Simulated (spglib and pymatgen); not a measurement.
Space group Pnma (No. 62); a = 5.4674 Å, b = 7.8097 Å, c = 5.5501 Å, α = β = γ = 90.00°

```csv
atom,site,symmetry,x,y,z
La,4c,.m.,0.0103,0.2500,0.5061
Co,4a,-1,0.0000,0.0000,0.0000
O,8d,1,0.2364,0.5424,0.2547
O,4c,.m.,0.4983,0.2500,0.4268
```

**Question.** With the formal charges La +3, Co +3, O -2, give the electrostatic site potentials and the Ewald energy per formula unit.

**Answer.** Ewald energy -165.06 eV per LaCoO3 (-15926 kJ/mol). Potentials: La (4c) -28.24 V, Co (4a) -37.21 V, O (8d) 22.37 V, O (4c) 22.16 V (zero of potential: the cell average). This is the point-charge term alone, without repulsion, polarisation or covalency.

Coordinates from mp-1185232 of the Materials Project (computed, not measured). Worked out with spglib and pymatgen to 0.01 Å.
